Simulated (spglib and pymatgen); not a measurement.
TbZnPd structure problem

Input:

```xyz
9
Lattice="7.2532 0.0000 0.0000 -3.6266 6.2815 0.0000 0.0000 0.0000 3.8598" Properties=species:S:1:pos:R:3 pbc="T T T"
Tb    -1.4668     2.5405     0.0000
Tb     2.9336     0.0000     0.0000
Tb     2.1598     3.7409     0.0000
Zn    -2.7232     4.7167     1.9299
Zn     5.4464     0.0000     1.9299
Zn     0.9034     1.5648     1.9299
Pd     0.0000     0.0000     0.0000
Pd     0.0000     4.1876     1.9299
Pd     3.6266     2.0938     1.9299
```

Problem. Reduce this cell to its standard setting and name the space group.

Solution. Hexagonal, point group -6m2, Pearson symbol hP9; the primitive cell holds 9 atoms. Sites, in one of the equivalent choices of origin:

Space group P-62m (No. 189); a = b = 7.2532 Å, c = 3.8598 Å, α = β = 90.00°, γ = 120.00°

```tsv
atom	site	symmetry	x	y	z
Tb	3f	m2m	0.0000	0.4044	0.0000
Zn	3g	m2m	0.2491	0.2491	0.5000
Pd	1a	-62m	0.0000	0.0000	0.0000
Pd	2d	-6..	0.3333	0.6667	0.5000
```

The structure is the DFT-relaxed one (GGA, GGA+U or r2SCAN) of Materials Project entry mp-1079386. By spglib and pymatgen, symprec 0.01 Å.
